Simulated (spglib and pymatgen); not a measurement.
Simulated powder pattern, Co Kα, λ = 1.79026 Å (kinematic, ideal powder, no thermal factors, no anomalous dispersion; the 14 strongest lines at most, above 1 %, up to 2θ = 90°):

```json
[
 {"2θ (°)": "19.02", "I/Imax (%)": "28"},
 {"2θ (°)": "27.60", "I/Imax (%)": "77"},
 {"2θ (°)": "28.25", "I/Imax (%)": "100"},
 {"2θ (°)": "30.77", "I/Imax (%)": "70"},
 {"2θ (°)": "32.03", "I/Imax (%)": "44"},
 {"2θ (°)": "32.37", "I/Imax (%)": "50"},
 {"2θ (°)": "36.32", "I/Imax (%)": "70"},
 {"2θ (°)": "39.60", "I/Imax (%)": "25"},
 {"2θ (°)": "40.14", "I/Imax (%)": "46"},
 {"2θ (°)": "49.81", "I/Imax (%)": "61"},
 {"2θ (°)": "51.66", "I/Imax (%)": "38"},
 {"2θ (°)": "53.92", "I/Imax (%)": "43"},
 {"2θ (°)": "54.65", "I/Imax (%)": "33"},
 {"2θ (°)": "55.17", "I/Imax (%)": "26"}
]
```

### Question
Which structure gives this pattern?
A. CeDyS3, Pnma (No. 62), a = 7.4352 Å, b = 4.0179 Å, c = 15.3197 Å, α = β = γ = 90.00°
B. Ce(ErS2)3, P2₁/m (No. 11), a = 11.0038 Å, b = 3.9490 Å, c = 11.2622 Å, α = γ = 90.00°, β = 108.67°
C. ErPS, Pnma (No. 62), a = 5.2999 Å, b = 5.2773 Å, c = 16.5691 Å, α = β = γ = 90.00°
D. Sm(ErS2)3, P2₁/m (No. 11), a = 10.9627 Å, b = 3.9329 Å, c = 11.2263 Å, α = γ = 90.00°, β = 108.88°

### Answer
B, Ce(ErS2)3, P2₁/m (No. 11), a = 11.0038 Å, b = 3.9490 Å, c = 11.2622 Å, α = γ = 90.00°, β = 108.67°

Other candidates: ErPS, DFT-relaxed, Materials Project mp-1191596; CeDyS3, DFT-relaxed, Materials Project mp-20775; Sm(ErS2)3, DFT-relaxed, Materials Project mp-13283.

The structure is the DFT-relaxed one (GGA, GGA+U or r2SCAN) of Materials Project entry mp-1189064. Analysis: spglib and pymatgen, 0.01 Å.
